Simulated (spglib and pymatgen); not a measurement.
Ba2Ca2Cu3HgO8: tetragonal, a = 3.8927 Å, b = 3.8927 Å, c = 16.2484 Å, α = 90.00°, β = 90.00°, γ = 90.00°.

### Question
Compute d for (-1 3 -1) and (1 1 -2) and their interplanar angle.

### Answer
d(-1 3 -1) = 1.227 Å, d(1 1 -2) = 2.607 Å, angle between normals 63.5°; both lie in the zone [-5 -3 -4].

### Question
Give the spacings of the planes (011) and (-2 2 3) and the angle between them.

### Answer
d(011) = 3.786 Å, d(-2 2 3) = 1.334 Å, angle between normals 43.6°; both lie in the zone [1 -2 2].

### Question
Compute d for (-1 2 -1) and (-2 2 3) and their interplanar angle.

### Answer
d(-1 2 -1) = 1.731 Å, d(-2 2 3) = 1.334 Å, angle between normals 27.4°; both lie in the zone [852].

Coordinates from mp-22601 of the Materials Project (computed, not measured). Worked out with spglib and pymatgen to 0.01 Å.
